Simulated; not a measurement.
isopropyl alcohol (C$_{3}$H$_{8}$O), singlet, geometry from GFN2-xTB; the program with CCSD(T)/STO-3G.

The input:
Input for the program:
```yaml
crystal:
  periodic: [false, false, false]
  atoms:
    - {symbol: O, position_ang: [0.01565662, 1.36964409, -0.14121282]}
    - {symbol: C, position_ang: [-0.00415207, 0.04843681, 0.36666622]}
    - {symbol: H, position_ang: [0.87015861, 1.76729649, 0.05629399]}
    - {symbol: H, position_ang: [0.00798446, 0.08449752, 1.47036075]}
    - {symbol: C, position_ang: [-1.30897925, -0.58995783, -0.09524121]}
    - {symbol: C, position_ang: [1.20696879, -0.75039397, -0.11491209]}
    - {symbol: H, position_ang: [-1.32488141, -0.64502285, -1.18041357]}
    - {symbol: H, position_ang: [1.22241289, -0.77763018, -1.20224457]}
    - {symbol: H, position_ang: [-2.14808903, 0.01795062, 0.23068122]}
    - {symbol: H, position_ang: [2.13254859, -0.29510895, 0.23533859]}
    - {symbol: H, position_ang: [-1.40790462, -1.58940028, 0.31842772]}
    - {symbol: H, position_ang: [1.15949281, -1.76824509, 0.26218081]}
basis:
  gaussian:
    orbitals: STO-3G
magnetization: {spin_polarized: false}
correlation: {method: ccsd_t}
```

The log (banner, timings and long lists left out):

```
Functional definition: HF
399 factors; integrals over basis functions are off by at most 3.5e-5 eV
mean field evaluation 1: about -5187.5757 eV, gradient 2.2e1 eV
mean field evaluation 2: about -5187.8387 eV, gradient 2.2e1 eV
mean field evaluation 4: about -5189.5664 eV, gradient 1.2e0 eV
mean field evaluation 8: about -5189.5716 eV, gradient 3.9e-6 eV
mean field evaluation 16: about -5189.3066 eV, gradient 2.5e-2 eV
mean field -5189.57159053 eV, -190.7132383341 hartree, gradient 7.1e-7 eV, S^2 0.000000; 0 other end points of the search recorded, 0 dependent functions left out
4 core orbitals not correlated
reference -5189.57159053 eV, -190.7132383341 hartree; 13, 13 occupied and 11, 11 virtual orbitals, 399 factors
second order -5.10059557 eV of doubles, -0.00000000 eV of singles
cycle   1  -6.24204655 eV  change    -1.1e0 eV  update   7.4e-2
cycle   2  -6.75679149 eV  change   -5.1e-1 eV  update   2.7e-2
cycle   3  -6.79110489 eV  change   -3.4e-2 eV  update   5.4e-3
cycle   4  -6.79618638 eV  change   -5.1e-3 eV  update   1.8e-3
cycle   5  -6.79617925 eV  change    7.1e-6 eV  update   4.3e-4
cycle   6  -6.79610535 eV  change    7.4e-5 eV  update   1.1e-4
cycle   7  -6.79606826 eV  change    3.7e-5 eV  update   3.9e-5
cycle   8  -6.79606708 eV  change    1.2e-6 eV  update   1.1e-5
perturbative correction -0.04616656 eV, -0.0016965897 hartree
Total energy: -5196.41382417 eV, -190.9646857824 hartree
```
